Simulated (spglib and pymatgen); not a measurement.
## BaSrMn$_{2}$Al$_{9}$PbO$_{20}$: a form to analyse

Here is the system:

```
CELL_PARAMETERS angstrom
      4.96536     0.00000     0.00000
     -2.44904     9.24422     0.00000
     -2.42163    -2.37737     9.06849
ATOMIC_POSITIONS crystal
  Ba 0.00220 0.99540 0.99920
  Sr 0.00740 0.28440 0.72790
  Mn 0.49180 0.49770 0.49450
  Mn 0.14000 0.63690 0.63390
  Al 0.61940 0.99200 0.28840
  Al 0.35910 0.71320 0.01640
  Al 0.37840 0.01460 0.71320
  Al 0.65900 0.28510 0.99120
  Al 0.24870 0.15210 0.42870
  Al 0.68960 0.57310 0.85040
  Al 0.74690 0.85410 0.57310
  Al 0.32630 0.42320 0.15580
  Al 0.85400 0.36210 0.36130
  Pb 0.96020 0.72140 0.27690
  O  0.26260 0.12630 0.60300
  O  0.55850 0.39560 0.87490
  O  0.74100 0.87960 0.39890
  O  0.46920 0.59940 0.12800
  O  0.44920 0.69220 0.54750
  O  0.19360 0.44260 0.30970
  O  0.55250 0.30960 0.45070
  O  0.78950 0.54860 0.68430
  O  0.71390 0.99980 0.69700
  O  0.02670 0.30050 0.00830
  O  0.28630 0.01250 0.29950
  O  0.99320 0.69900 0.98970
  O  0.09570 0.83720 0.66100
  O  0.59970 0.32990 0.16670
  O  0.89850 0.17040 0.34420
  O  0.41990 0.66270 0.84550
  O  0.79000 0.55350 0.41270
  O  0.16240 0.43630 0.56120
  O  0.44590 0.10120 0.89760
  O  0.56870 0.89780 0.10880
```

What is the symmetry of this crystal? Give space group, standard cell and sites.

Triclinic, point group 1, Pearson symbol aP34; the primitive cell holds 34 atoms. Sites, in one of the equivalent choices of origin:

Space group P1 (No. 1); a = 4.965 Å, b = 9.563 Å, c = 9.683 Å, α = 99.98°, β = 104.48°, γ = 104.84°

```
atom  site  symmetry       x       y       z
----  ----  --------  ------  ------  ------
Ba      1a         1  0.0022  0.9954  0.9992
Sr      1a         1  0.0074  0.2844  0.7279
Mn      1a         1  0.4918  0.4977  0.4945
Mn      1a         1  0.1400  0.6369  0.6339
Al      1a         1  0.6194  0.9920  0.2884
Al      1a         1  0.3591  0.7132  0.0164
Al      1a         1  0.3784  0.0146  0.7132
Al      1a         1  0.6590  0.2851  0.9912
Al      1a         1  0.2487  0.1521  0.4287
Al      1a         1  0.6896  0.5731  0.8504
Al      1a         1  0.7469  0.8541  0.5731
Al      1a         1  0.3263  0.4232  0.1558
Al      1a         1  0.8540  0.3621  0.3613
Pb      1a         1  0.9602  0.7214  0.2769
O       1a         1  0.2626  0.1263  0.6030
O       1a         1  0.5585  0.3956  0.8749
O       1a         1  0.7410  0.8796  0.3989
O       1a         1  0.4692  0.5994  0.1280
O       1a         1  0.4492  0.6922  0.5475
O       1a         1  0.1936  0.4426  0.3097
O       1a         1  0.5525  0.3096  0.4507
O       1a         1  0.7895  0.5486  0.6843
O       1a         1  0.7139  0.9998  0.6970
O       1a         1  0.0267  0.3005  0.0083
O       1a         1  0.2863  0.0125  0.2995
O       1a         1  0.9932  0.6990  0.9897
O       1a         1  0.0957  0.8372  0.6610
O       1a         1  0.5997  0.3299  0.1667
O       1a         1  0.8985  0.1704  0.3442
O       1a         1  0.4199  0.6627  0.8455
O       1a         1  0.7900  0.5535  0.4127
O       1a         1  0.1624  0.4363  0.5612
O       1a         1  0.4459  0.1012  0.8976
O       1a         1  0.5687  0.8978  0.1088
```

Coordinates from mp-1227545 of the Materials Project (computed, not measured). Analysis: spglib and pymatgen, 0.01 Å.
